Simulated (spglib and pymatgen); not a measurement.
```yaml
crystal:
  lattice:
    - [4.82587, 0.00000, 0.00000]
    - [0.00000, 4.82587, 0.00000]
    - [0.00000, 0.00000, 7.65414]
  atoms:
    - { symbol: Te, position: [0.02725, 0.02725, 0.00000] }
    - { symbol: Te, position: [0.47275, 0.52725, 0.75000] }
    - { symbol: Te, position: [0.97275, 0.97275, 0.50000] }
    - { symbol: Te, position: [0.52725, 0.47275, 0.25000] }
    - { symbol: O, position: [0.25994, 0.13949, 0.18473] }
    - { symbol: O, position: [0.36051, 0.75994, 0.93473] }
    - { symbol: O, position: [0.74006, 0.86051, 0.68473] }
    - { symbol: O, position: [0.63949, 0.24006, 0.43473] }
    - { symbol: O, position: [0.75994, 0.36051, 0.06527] }
    - { symbol: O, position: [0.86051, 0.74006, 0.31527] }
    - { symbol: O, position: [0.24006, 0.63949, 0.56527] }
    - { symbol: O, position: [0.13949, 0.25994, 0.81527] }
```

Q: Write the same structure as an XYZ file.

A: 
```xyz
12
Lattice="4.8259 0.0000 0.0000 0.0000 4.8259 0.0000 0.0000 0.0000 7.6541" Properties=species:S:1:pos:R:3 pbc="T T T"
Te     0.1315     0.1315     0.0000
Te     2.2814     2.5444     5.7406
Te     4.6944     4.6944     3.8271
Te     2.5444     2.2814     1.9135
O      1.2544     0.6732     1.4139
O      1.7398     3.6674     7.1546
O      3.5714     4.1527     5.2410
O      3.0861     1.1585     3.3275
O      3.6674     1.7398     0.4996
O      4.1527     3.5714     2.4131
O      1.1585     3.0861     4.3267
O      0.6732     1.2544     6.2402
```

Structure: Materials Project mp-2739, relaxed with DFT. (spglib and pymatgen; tolerance 0.01 Å.)
